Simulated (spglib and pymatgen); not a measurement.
## Na$_{3}$BiO$_{3}$: one structure

Na₃BiO₃: cubic, a = 9.5927 Å, b = 9.5927 Å, c = 9.5927 Å, α = 90.00°, β = 90.00°, γ = 90.00°.

### Question
Give the spacings of the planes (-1 3 2) and (-1 3 0) and the angle between them.

### Answer
d(-1 3 2) = 2.564 Å, d(-1 3 0) = 3.033 Å, angle between normals 32.3°; both lie in the zone [-3 -1 0].

### Question
Compute d for (3 2 -2) and (331) and their interplanar angle.

### Answer
d(3 2 -2) = 2.327 Å, d(331) = 2.201 Å, angle between normals 43.7°; both lie in the zone [8 -9 3].

### Question
Give the spacings of the planes (133) and (-2 3 3) and the angle between them.

### Answer
d(133) = 2.201 Å, d(-2 3 3) = 2.045 Å, angle between normals 38.5°; both lie in the zone [0 -1 1].

Coordinates from mp-27914 of the Materials Project (computed, not measured). By spglib and pymatgen, symprec 0.01 Å.
